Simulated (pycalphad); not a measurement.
Source of the numbers: pycalphad with the COST 507 light-alloy database (1999); pressure 1 atm. No gas phase is included, though pure Al would boil below 3050 K. The database dates from 1999; later assessments differ in places, in temperatures and in the compounds included. Kinetics are ignored, which matters at the lower temperatures.

Molar enthalpy of Al-63.45Ta (at.%) in equilibrium (SER reference):

| T (K) | H (kJ/mol) | phases |
|---|---|---|
| 3050 | 86.94 | liquid |
| 2900 | 81.25 | liquid |
| 2750 | 75.60 | liquid |
| 2600 | 70.00 | liquid |
| 2450 | 64.47 | liquid |
| 2375 | 61.73 | liquid |
| 2300 | 59.02 | liquid |
| 2150 | 42.02 | liquid + SIGMA |
| 2000 | 29.03 | SIGMA + liquid |
| 1925 | 22.32 | SIGMA |
| 1850 | 20.00 | SIGMA |
| 1700 | 15.40 | SIGMA |
| 1550 | 10.83 | SIGMA |
| 1400 | 6.31 | SIGMA |
| 1250 | 1.81 | SIGMA |
| 1100 | -2.66 | SIGMA |
| 950 | -7.12 | SIGMA |
| 800 | -11.52 | SIGMA |
| 650 | -15.72 | SIGMA |
| 500 | -19.77 | SIGMA |

Cooling from 2300 K to 1925 K, across the freezing range, releases 36.7 kJ/mol, or 294 J/g. The slope is 36 J/(mol K) in the liquid and 31 J/(mol K) just below the solidus, where it includes any heat of precipitation. Liquidus 2259 K, solidus 1938 K. Changes were sought between steps of 75 K, so a narrower field can be missed.

Database names, with the compositions (at.%) that they take in these runs: SIGMA: Ta 63-72 Al 28-37.
